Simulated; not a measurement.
# Transmission past a defect: zigzag graphene nanoribbon (N = 3, H edges), Pt in place of one C, part 3 of 5

Wanted: the relaxed defect and the transmission past it, beside the channels of the perfect wire.

DFT PBE, plane waves, PAW; relaxation of a wire's period (the session's first sound run).

So far, conductance of the lead as this run defines it (G₀): step 3 (bands of the perfect wire) 1.2e-4.

### Step 4. Relaxing the junction

This step: DFT PBE, plane waves, PAW; relaxation of a junction in a wire, ends held.

System of this step: zigzag graphene nanoribbon (N = 3, H edges), Pt in place of one C. The cell holds 72 atoms: 18 H, 53 C and 1 Pt. Cell: a = 14.110 Å, b = 7.000 Å, c = 22.163 Å, α = 90.0°, β = 90.0°, γ = 90.0°. Regions: held atoms, 48 atoms (12 H and 36 C); free atoms, 24 atoms (6 H, 17 C and 1 Pt). Vacuum lies along a and b. The structure's axis is c.

24 atoms at the defect are free to relax, while 48 stay where the perfect wire has them, so that the ends still repeat as a lead. The cutoff is set under the files' recommended one to save time.

The input, input.yaml:

```yaml
crystal:
  lattice:
    - [14.11, 0.0, 0.0]
    - [0.0, 7.0, 0.0]
    - [0.0, 0.0, 22.162517849]
  atoms:
    - { symbol: H, position: [0.246839173, 0.5, 0.0] }
    - { symbol: C, position: [0.324247286, 0.5, 0.0], spin: 0.14 }
    - { symbol: C, position: [0.524891315, 0.5, 0.0], spin: -0.08 }
    - { symbol: C, position: [0.627542613, 0.5, 0.0], spin: 0.07 }
    - { symbol: C, position: [0.372457362, 0.5, 0.055555556], spin: -0.07 }
    - { symbol: C, position: [0.47510864, 0.5, 0.055555556], spin: 0.08 }
    - { symbol: C, position: [0.675752722, 0.5, 0.055555556], spin: -0.14 }
    - { symbol: H, position: [0.753160888, 0.5, 0.055555556] }
    - { symbol: H, position: [0.246839173, 0.5, 0.111111111] }
    - { symbol: C, position: [0.324247286, 0.5, 0.111111111], spin: 0.14 }
    - { symbol: C, position: [0.524891315, 0.5, 0.111111111], spin: -0.08 }
    - { symbol: C, position: [0.627542613, 0.5, 0.111111111], spin: 0.07 }
    - { symbol: C, position: [0.372457362, 0.5, 0.166666667], spin: -0.07 }
    - { symbol: C, position: [0.47510864, 0.5, 0.166666667], spin: 0.08 }
    - { symbol: C, position: [0.675752722, 0.5, 0.166666667], spin: -0.14 }
    - { symbol: H, position: [0.753160888, 0.5, 0.166666667] }
    - { symbol: H, position: [0.246839173, 0.5, 0.222222222] }
    - { symbol: C, position: [0.324247286, 0.5, 0.222222222], spin: 0.14 }
    - { symbol: C, position: [0.524891315, 0.5, 0.222222222], spin: -0.08 }
    - { symbol: C, position: [0.627542613, 0.5, 0.222222222], spin: 0.07 }
    - { symbol: C, position: [0.372457362, 0.5, 0.277777778], spin: -0.07 }
    - { symbol: C, position: [0.47510864, 0.5, 0.277777778], spin: 0.08 }
    - { symbol: C, position: [0.675752722, 0.5, 0.277777778], spin: -0.14 }
    - { symbol: H, position: [0.753160888, 0.5, 0.277777778] }
    - { symbol: H, position: [0.246839173, 0.5, 0.333333333] }
    - { symbol: C, position: [0.324247286, 0.5, 0.333333333], spin: 0.14 }
    - { symbol: C, position: [0.524891315, 0.5, 0.333333333], spin: -0.08 }
    - { symbol: C, position: [0.627542613, 0.5, 0.333333333], spin: 0.07 }
    - { symbol: C, position: [0.372457362, 0.5, 0.388888889], spin: -0.07 }
    - { symbol: C, position: [0.47510864, 0.5, 0.388888889], spin: 0.08 }
    - { symbol: C, position: [0.675752722, 0.5, 0.388888889], spin: -0.14 }
    - { symbol: H, position: [0.753160888, 0.5, 0.388888889] }
    - { symbol: H, position: [0.246839173, 0.5, 0.444444444] }
    - { symbol: C, position: [0.324247286, 0.5, 0.444444444], spin: 0.14 }
    - { symbol: C, position: [0.524891315, 0.5, 0.444444444], spin: -0.08 }
    - { symbol: C, position: [0.627542613, 0.5, 0.444444444], spin: 0.07 }
    - { symbol: C, position: [0.372457362, 0.5, 0.5], spin: -0.07 }
    - { symbol: Pt, position: [0.47510864, 0.571428571, 0.5], spin: 0.6 }
    - { symbol: C, position: [0.675752722, 0.5, 0.5], spin: -0.14 }
    - { symbol: H, position: [0.753160888, 0.5, 0.5] }
    - { symbol: H, position: [0.246839173, 0.5, 0.555555556] }
    - { symbol: C, position: [0.324247286, 0.5, 0.555555556], spin: 0.14 }
    - { symbol: C, position: [0.524891315, 0.5, 0.555555556], spin: -0.08 }
    - { symbol: C, position: [0.627542613, 0.5, 0.555555556], spin: 0.07 }
    - { symbol: C, position: [0.372457362, 0.5, 0.611111111], spin: -0.07 }
    - { symbol: C, position: [0.47510864, 0.5, 0.611111111], spin: 0.08 }
    - { symbol: C, position: [0.675752722, 0.5, 0.611111111], spin: -0.14 }
    - { symbol: H, position: [0.753160888, 0.5, 0.611111111] }
    - { symbol: H, position: [0.246839173, 0.5, 0.666666667] }
    - { symbol: C, position: [0.324247286, 0.5, 0.666666667], spin: 0.14 }
    - { symbol: C, position: [0.524891315, 0.5, 0.666666667], spin: -0.08 }
    - { symbol: C, position: [0.627542613, 0.5, 0.666666667], spin: 0.07 }
    - { symbol: C, position: [0.372457362, 0.5, 0.722222222], spin: -0.07 }
    - { symbol: C, position: [0.47510864, 0.5, 0.722222222], spin: 0.08 }
    - { symbol: C, position: [0.675752722, 0.5, 0.722222222], spin: -0.14 }
    - { symbol: H, position: [0.753160888, 0.5, 0.722222222] }
    - { symbol: H, position: [0.246839173, 0.5, 0.777777778] }
    - { symbol: C, position: [0.324247286, 0.5, 0.777777778], spin: 0.14 }
    - { symbol: C, position: [0.524891315, 0.5, 0.777777778], spin: -0.08 }
    - { symbol: C, position: [0.627542613, 0.5, 0.777777778], spin: 0.07 }
    - { symbol: C, position: [0.372457362, 0.5, 0.833333333], spin: -0.07 }
    - { symbol: C, position: [0.47510864, 0.5, 0.833333333], spin: 0.08 }
    - { symbol: C, position: [0.675752722, 0.5, 0.833333333], spin: -0.14 }
    - { symbol: H, position: [0.753160888, 0.5, 0.833333333] }
    - { symbol: H, position: [0.246839173, 0.5, 0.888888889] }
    - { symbol: C, position: [0.324247286, 0.5, 0.888888889], spin: 0.14 }
    - { symbol: C, position: [0.524891315, 0.5, 0.888888889], spin: -0.08 }
    - { symbol: C, position: [0.627542613, 0.5, 0.888888889], spin: 0.07 }
    - { symbol: C, position: [0.372457362, 0.5, 0.944444444], spin: -0.07 }
    - { symbol: C, position: [0.47510864, 0.5, 0.944444444], spin: 0.08 }
    - { symbol: C, position: [0.675752722, 0.5, 0.944444444], spin: -0.14 }
    - { symbol: H, position: [0.753160888, 0.5, 0.944444444] }
magnetization:
  spin_polarized: true
kpoints:
  mp_grid: { grid: [1, 1, 2] }
scf:
  occupations: { method: fermi_dirac, width: 0.1 }
hamiltonian:
  xc: pbe
relax:
  constraints:
    - { sites: [0, 1, 2, 3, 4, 5, 6, 7, 8, 9, 10, 11, 12, 13, 14, 15, 16, 17, 18, 19, 20, 21, 22, 23, 48, 49, 50, 51, 52, 53, 54, 55, 56, 57, 58, 59, 60, 61, 62, 63, 64, 65, 66, 67, 68, 69, 70, 71] }
  f_tol: 0.06
  max_steps: 35
basis:
  ecutwfc: "350 eV"
```

On the command line:

```bash
$ dft run input.yaml --threads 4 --pin off --max-ram 16384MiB --backend cpu --events-out ev --progress --plain --runs-dir out
```

Numbers of over 12 decimals in the logs are rounded to 6 here.

Output:

```text
[...]
Warning: crystal.symmetry: narrowed to the stabiliser of the relax constraints — unitary ops 2 → 1; lowered at sites 24, 25, 26, 27, 48, 49, 50, 51 (the operations that carried what is held of a site onto what its image site leaves free; the constrained walk keeps no symmetry that its constraints do not admit)
[...]
Crystal: 72 atoms, lattice volume = 2188.992 Å³
Basis set: ecut = 350 eV, 32597 PW (Γ), exchange–correlation on 180×90×288 points (8 copies of the dense FFT grid, shifted against one another)
Bands: 199, of which v1, the nominal top of the filled ones, is band 124 counted from 1 (123 counted from 0)
Symmetry: 1 space group operations
k-points: 2
[...]
Starting moments: Σ|m| = 5.74 μB on 54 of 72 sites
[...]
SCF iter   1: F=—  HF=-25563.580930 eV  |F-HF|=—  |Δ(HF+E_count)|=         —  Δρ=3.27e-2 (↑3.27e-2 ↓3.22e-2)  dr2=8.82e1  dr2_m=1.10e-1  M=-0.122 μB ∫|m|=1.723 μB  β_m=0.30  ethr=3.10e-3  ⟨swp⟩=7.0  Hψ=4123  notcnv=0  defer=94
[...]
spin=Collinear: LDOS preconditioning applied to the charge; magnetization (m = ρ↑ − ρ↓) channel mixes plain (no charge-response kernel on spin).
SCF iter   2: F=—  HF=-25835.028425 eV  |F-HF|=—  |Δ(HF+E_count)|=    2.71e2  Δρ=2.02e-2 (↑2.02e-2 ↓2.00e-2)  dr2=2.78e1  dr2_m=6.28e-2  M=-0.093 μB ∫|m|=1.659 μB  β_m=0.46  ethr=3.10e-3  ⟨swp⟩=3.5  Hψ=1602  notcnv=0  defer=186
[...]
SCF iter  15: F=-26085.550936 eV  HF=-26085.550936 eV  |F-HF|=9.69e-8  |Δ(HF+E_count)|=   1.71e-7  Δρ=1.55e-6 (↑1.55e-6 ↓1.39e-6)  dr2=1.56e-7  dr2_m=1.53e-8  M=-0.828 μB ∫|m|=2.581 μB  ethr=1.15e-9  ⟨swp⟩=1.0  Hψ=2101  notcnv=0
SCF 1 converged in 15 iterations: F = -26085.550936 eV  dr2 = 1.56e-7
[...]
relax step   1: F+E_penalty+E_count = -26085.55093618 eV  Δ(F+E_penalty+E_count) = +0.000e0 eV  max|allowed force component| = 2.608e1 eV/Å  Δτ_max = 0.0000 Å  (15 SCF iters, dr2 threshold 9.00e-5 eV, accepted)
[...]
SCF iter   9: F=-26095.526997 eV  HF=-26095.526997 eV  |F-HF|=3.79e-7  |Δ(HF+E_count)|=   2.00e-6  Δρ=4.03e-6 (↑4.03e-6 ↓2.72e-6)  dr2=6.75e-7  dr2_m=1.27e-7  M=-0.955 μB ∫|m|=2.520 μB  ethr=6.67e-10  ⟨swp⟩=1.0  Hψ=2358  notcnv=0
the starting moments were not kept: 1 of 54 ended reversed and 53 kept their direction, counting a site from 0.1 of the cell's largest site moment. The largest reversed, site 37 (counted from 0, in the order of the report's site_moments_mub), started with +0.6 μB and closes at -1.1e-2 μB in its sphere.
SCF 2 converged in 9 iterations: F = -26095.526997 eV  dr2 = 6.75e-7
[...]
relax step   2: F+E_penalty+E_count = -26095.52699686 eV  Δ(F+E_penalty+E_count) = -9.976e0 eV  max|allowed force component| = 9.170e0 eV/Å  Δτ_max = 0.1929 Å  (9 SCF iters, dr2 threshold 1.00e-4 eV, accepted)
SCF iter   1: F=—  HF=-26097.326452 eV  |F-HF|=—  |Δ(HF+E_count)|=         —  Δρ=3.68e-3 (↑3.68e-3 ↓3.55e-3)  dr2=5.29e-1  dr2_m=1.67e-2  M=-0.985 μB ∫|m|=2.597 μB  β_m=0.30  ethr=1.21e-3  ⟨swp⟩=5.0  Hψ=2179  notcnv=0  defer=208
[...]
SCF iter   8: F=-26097.371773 eV  HF=-26097.371773 eV  |F-HF|=7.84e-8  |Δ(HF+E_count)|=   5.13e-7  Δρ=1.96e-6 (↑1.94e-6 ↓1.96e-6)  dr2=2.46e-7  dr2_m=2.84e-8  M=-1.010 μB ∫|m|=2.588 μB  ethr=1.50e-9  ⟨swp⟩=1.0  Hψ=1959  notcnv=0
[...]
SCF 3 converged in 8 iterations: F = -26097.371773 eV  dr2 = 2.46e-7
relax step   3: F+E_penalty+E_count = -26097.37177334 eV  Δ(F+E_penalty+E_count) = -1.845e0 eV  max|allowed force component| = 3.611e0 eV/Å  Δτ_max = 0.1908 Å  (8 SCF iters, dr2 threshold 1.00e-4 eV, accepted)
[...]
relax step   4: F+E_penalty+E_count = -26097.85932470 eV  Δ(F+E_penalty+E_count) = -4.876e-1 eV  max|allowed force component| = 5.772e-1 eV/Å  Δτ_max = 0.1945 Å  (7 SCF iters, dr2 threshold 1.00e-4 eV, accepted)
[...]
relax step   5: F+E_penalty+E_count = -26098.07542803 eV  Δ(F+E_penalty+E_count) = -2.161e-1 eV  max|allowed force component| = 3.787e-1 eV/Å  Δτ_max = 0.1973 Å  (9 SCF iters, dr2 threshold 2.08e-5 eV, accepted)
[...]
relax step   6: F+E_penalty+E_count = -26098.19320134 eV  Δ(F+E_penalty+E_count) = -1.178e-1 eV  max|allowed force component| = 1.506e-1 eV/Å  Δτ_max = 0.2000 Å  (9 SCF iters, dr2 threshold 8.96e-6 eV, accepted)
[...]
relax step   7: F+E_penalty+E_count = -26098.22778747 eV  Δ(F+E_penalty+E_count) = -3.459e-2 eV  max|allowed force component| = 7.239e-2 eV/Å  Δτ_max = 0.1508 Å  (11 SCF iters, accepted)
[...]
relax step   8: F+E_penalty+E_count = -26098.23013534 eV  Δ(F+E_penalty+E_count) = -2.348e-3 eV  max|allowed force component| = 2.051e-1 eV/Å  Δτ_max = 0.0838 Å  (10 SCF iters, accepted)
[...]
relax step   9: F+E_penalty+E_count = -26098.23627382 eV  Δ(F+E_penalty+E_count) = -6.138e-3 eV  max|allowed force component| = 4.798e-2 eV/Å  Δτ_max = 0.0316 Å  (6 SCF iters, dr2 threshold 9.72e-6 eV, accepted)
[...]
SCF iter   5: F=-26098.236274 eV  HF=-26098.236274 eV  |F-HF|=4.44e-10  |Δ(HF+E_count)|=   4.02e-9  Δρ=1.23e-7 (↑1.19e-7 ↓1.23e-7)  dr2=1.00e-9  dr2_m=1.66e-10  M=-1.103 μB ∫|m|=2.810 μB  ethr=1.00e-12  ⟨swp⟩=1.0  Hψ=2114  notcnv=0
[...]
SCF 10 converged in 5 iterations: F = -26098.236274 eV  dr2 = 1.00e-9
relax step  10: F+E_penalty+E_count = -26098.23627394 eV  Δ(F+E_penalty+E_count) = -1.280e-7 eV  max|allowed force component| = 4.802e-2 eV/Å  Δτ_max = 0.0000 Å  (5 SCF iters, accepted)
SCF converged after 5 iterations
Magnetization: -1.1032 μB (123.4484 up, 124.5516 down)
Absolute magnetization: 2.8107 μB (∫|ρ↑−ρ↓|, with the PAW one-centre terms)
[...]
Per-site moments (μB) at R_I (Å): [(-0.000507643, 0.450544), (0.013131, 0.450544), (-0.014321, 0.584731), (0.016079, 0.580250), (-0.00709186, 0.580250), (0.0098044, 0.584731), (-0.036964, 0.450545), (0.00142535, 0.450545), (-0.000454602, 0.450544), (0.011695, 0.450544), (-0.014498, 0.584731), (0.015580, 0.580250), (-0.00682298, 0.580250), (0.010888, 0.584731), (-0.035436, 0.450545), (0.00136716, 0.450545), (-0.000354 [...]
Free energy (F): -26098.236274 eV
[...]
Internal energy: -26097.958728 eV  (E = F + TS)
E sigma→0 (E₀):  -26098.097501 eV
Entropy (-TS):   -0.277546 eV (-3.855 meV/atom)
Fermi energy:    -1.198729 eV
[...]
--- Forces (eV/Å), atoms counted from 1 ---
  atom   1  H     -0.03880414    -0.00014043    -0.00004132
  atom   2  C      0.06731391    -0.00165270     0.00423377
  atom   3  C      0.00145390     0.00102450    -0.00238175
  atom   4  C      0.00614269    -0.00040641     0.00624522
  atom   5  C      0.04436194     0.00261596    -0.12577882
  atom   6  C     -0.01099750     0.00295847    -0.03266207
  atom   7  C     -0.03102575     0.00252831    -0.03266875
  atom   8  H      0.03718914     0.00016135    -0.00063620
  atom   9  H     -0.03941774    -0.00096830     0.00196362
  atom  10  C      0.08444655     0.00905559     0.25894203
  atom  11  C      0.01228516     0.00576287     0.04723120
  atom  12  C     -0.00849595     0.00378870     0.04688281
  atom  13  C      0.01996853    -0.02994092    -0.37635305
  atom  14  C      0.01460706    -0.02824931    -0.05624924
  atom  15  C     -0.03333618    -0.02568951    -0.05691601
  atom  16  H      0.03726207    -0.00203119    -0.00127992
  atom  17  H     -0.03779066     0.01874745     0.00531456
  atom  18  C      0.15489674    -0.15223359     0.51185132
  atom  19  C      0.05399001    -0.14381379    -0.08950547
  atom  20  C     -0.06288082    -0.08830770     0.00182604
  atom  21  C     -0.13631429     0.14713818    -0.64412419
  atom  22  C     -0.08159352     0.14168677    -0.40102807
  atom  23  C     -0.02413134     0.13256503    -0.11133070
  atom  24  H      0.02987137    -0.03784178     0.00428848
  atom  25  H      0.00131686    -0.00268498     0.00030747
  atom  26  C     -0.00478351     0.00880758     0.00684198
  atom  27  C     -0.00634368     0.00964202     0.00286465
  atom  28  C      0.00383952    -0.01003695     0.02097866
  atom  29  C     -0.00321469    -0.01777017     0.00450191
  atom  30  C     -0.01091774     0.01060264    -0.00114865
  atom  31  C     -0.00859187    -0.00256802    -0.04802306
  atom  32  H      0.00143626     0.00169409     0.00644434
  atom  33  H      0.00276158     0.00220832     0.00176538
  atom  34  C      0.01537608     0.00888324    -0.00875836
  atom  35  C      0.01739992    -0.02289820    -0.02388331
  atom  36  C      0.02488268     0.01147570     0.00987649
  atom  37  C     -0.03657483     0.00104334     0.00153536
  atom  38  Pt    -0.02664376    -0.00576893     0.00376096
  atom  39  C     -0.00177606     0.00778213    -0.00494871
  atom  40  H     -0.00815981    -0.00329651    -0.00230468
[...]
atom  61  C      0.02523454     0.01295821     0.36490721
  atom  62  C     -0.00187808     0.01583523     0.07718174
  atom  63  C     -0.02764075     0.01615777     0.05141165
  atom  64  H      0.03746540    -0.00222047     0.00155869
  atom  65  H     -0.03896960     0.00087887    -0.00214475
  atom  66  C      0.08489663     0.00476116    -0.25106490
  atom  67  C      0.00760379     0.00418115    -0.05973005
  atom  68  C     -0.00504082     0.00418629    -0.03944954
  atom  69  C      0.04495872    -0.00256751     0.11614983
  atom  70  C     -0.01355410    -0.00089638     0.03951950
  atom  71  C     -0.03000671    -0.00177573     0.02137435
  atom  72  H      0.03720261     0.00011645     0.00051052
  max |Σ_I F_I| component: 1.97e-4 eV/Å
--- Relaxed structure (10 steps of the walk, 10 accepted, 0 SCFs on fresh bases) ---
  F+E_penalty+E_count = -26098.23627394 eV   max|allowed force component| = 4.802e-2 eV/Å
  atoms:
    - { symbol: H, position: [0.246839173, 0.5, 0.0] }
    - { symbol: C, position: [0.324247286, 0.5, 0.0] }
    - { symbol: C, position: [0.524891, 0.5, 0.0] }
    - { symbol: C, position: [0.627543, 0.5, 0.0] }
    - { symbol: C, position: [0.372457, 0.5, 0.055555556] }
    - { symbol: C, position: [0.475109, 0.5, 0.055555556] }
    - { symbol: C, position: [0.675752722, 0.5, 0.055555556] }
    - { symbol: H, position: [0.753160888, 0.5, 0.055555556] }
    - { symbol: H, position: [0.246839173, 0.5, 0.111111] }
    - { symbol: C, position: [0.324247286, 0.5, 0.111111] }
    - { symbol: C, position: [0.524891, 0.5, 0.111111] }
    - { symbol: C, position: [0.627543, 0.5, 0.111111] }
    - { symbol: C, position: [0.372457, 0.5, 0.166666667] }
    - { symbol: C, position: [0.475109, 0.5, 0.166666667] }
    - { symbol: C, position: [0.675752722, 0.5, 0.166666667] }
    - { symbol: H, position: [0.753160888, 0.5, 0.166666667] }
    - { symbol: H, position: [0.246839173, 0.5, 0.222222] }
    - { symbol: C, position: [0.324247286, 0.5, 0.222222] }
    - { symbol: C, position: [0.524891, 0.5, 0.222222] }
    - { symbol: C, position: [0.627543, 0.5, 0.222222] }
    - { symbol: C, position: [0.372457, 0.5, 0.277777778] }
    - { symbol: C, position: [0.475109, 0.5, 0.277777778] }
    - { symbol: C, position: [0.675752722, 0.5, 0.277777778] }
    - { symbol: H, position: [0.753160888, 0.5, 0.277777778] }
    - { symbol: H, position: [0.246259, 0.503819, 0.332540] }
    - { symbol: C, position: [0.323631, 0.510825, 0.333088] }
    - { symbol: C, position: [0.524849, 0.515273, 0.332410] }
    - { symbol: C, position: [0.627450, 0.513863, 0.332995] }
    - { symbol: C, position: [0.369801, 0.538187, 0.387815] }
    - { symbol: C, position: [0.473948, 0.548309, 0.386972] }
    - { symbol: C, position: [0.676437, 0.526009, 0.388316] }
    - { symbol: H, position: [0.753475, 0.509550, 0.388618] }
    - { symbol: H, position: [0.239789, 0.509322, 0.437521] }
    - { symbol: C, position: [0.315347, 0.543218, 0.441959] }
    - { symbol: C, position: [0.528829, 0.592755, 0.436963] }
    - { symbol: C, position: [0.628738, 0.558374, 0.443145] }
    - { symbol: C, position: [0.349606, 0.570132, 0.500038] }
    - { symbol: Pt, position: [0.464655, 0.724824, 0.501086] }
    - { symbol: C, position: [0.675147, 0.549105, 0.499797] }
    - { symbol: H, position: [0.751617, 0.524676, 0.499516] }
    - { symbol: H, position: [0.239664, 0.502837, 0.561942] }
    - { symbol: C, position: [0.315413, 0.535257, 0.557740] }
    - { symbol: C, position: [0.528934, 0.580886, 0.562662] }
    - { symbol: C, position: [0.628931, 0.549074, 0.556548] }
    - { symbol: C, position: [0.370059, 0.525396, 0.611743] }
    - { symbol: C, position: [0.474078, 0.532785, 0.612223] }
    - { symbol: C, position: [0.676544, 0.512321, 0.611242] }
    - { symbol: H, position: [0.753707, 0.498448, 0.610917] }
    - { symbol: H, position: [0.246839173, 0.5, 0.666666667] }
    - { symbol: C, position: [0.324247286, 0.5, 0.666666667] }
    - { symbol: C, position: [0.524891, 0.5, 0.666666667] }
    - { symbol: C, position: [0.627543, 0.5, 0.666666667] }
    - { symbol: C, position: [0.372457, 0.5, 0.722222] }
    - { symbol: C, position: [0.475109, 0.5, 0.722222] }
    - { symbol: C, position: [0.675752722, 0.5, 0.722222] }
    - { symbol: H, position: [0.753160888, 0.5, 0.722222] }
    - { symbol: H, position: [0.246839173, 0.5, 0.777777778] }
    - { symbol: C, position: [0.324247286, 0.5, 0.777777778] }
    - { symbol: C, position: [0.524891, 0.5, 0.777777778] }
    - { symbol: C, position: [0.627543, 0.5, 0.777777778] }
    - { symbol: C, position: [0.372457, 0.5, 0.833333333] }
    - { symbol: C, position: [0.475109, 0.5, 0.833333333] }
    - { symbol: C, position: [0.675752722, 0.5, 0.833333333] }
    - { symbol: H, position: [0.753160888, 0.5, 0.833333333] }
    - { symbol: H, position: [0.246839173, 0.5, 0.888889] }
    - { symbol: C, position: [0.324247286, 0.5, 0.888889] }
    - { symbol: C, position: [0.524891, 0.5, 0.888889] }
    - { symbol: C, position: [0.627543, 0.5, 0.888889] }
    - { symbol: C, position: [0.372457, 0.5, 0.944444444] }
    - { symbol: C, position: [0.475109, 0.5, 0.944444444] }
    - { symbol: C, position: [0.675752722, 0.5, 0.944444444] }
    - { symbol: H, position: [0.753160888, 0.5, 0.944444444] }
```

Elapsed: 8.4 min, on 4 threads of Arm Neoverse V1, shared host; peak memory 5.4 GiB; 32 min of CPU time.

Step by step:

```
step  energy less that of the first step (eV)  largest force component (eV/Å)
   1                                   0.0000                         26.0829
   2                                  -9.9761                          9.1700
   3                                 -11.8208                          3.6108
   4                                 -12.3084                          0.5772
   5                                 -12.5245                          0.3787
   6                                 -12.6423                          0.1506
   7                                 -12.6769                          0.0724
   8                                 -12.6792                          0.2051
   9                                 -12.6853                          0.0480
  10                                 -12.6853                          0.0480
```

The atoms that moved most (Å):

```csv
atom,dx,dy,dz,length
Pt38,-0.148,1.074,0.024,1.084
C35,0.056,0.649,-0.166,0.672
C43,0.057,0.566,0.157,0.590
C37,-0.322,0.491,0.001,0.587
C36,0.017,0.409,-0.029,0.410
C44,0.020,0.344,0.022,0.345
C39,-0.009,0.344,-0.005,0.344
C30,-0.016,0.338,-0.042,0.341
```

This step gave:

* energy at zero smearing: -26098.0975 eV
* total moment: -1.103 μB
* absolute moment: 2.811 μB

The largest force component on a free atom ends at 0.048 eV/Å, under the limit of 0.06. Pt ends nearest to C at 1.92 Å, C at 1.92 Å and C at 1.95 Å. 3 atoms of the wire itself, hydrogen apart, moved by over 0.45 Å, up to 0.67 Å.

(Part 3 of 5 ends here.)

[Logs are printed without paths, hosts, clocks, repeated set-up lines and the standing remarks that a program may print on its own settings, such as how far it seeks lower states.]

[Hosts, paths, dates, database ids (printed as entryN), source tags and the programs' standing remarks are cut or masked in the printed files.]
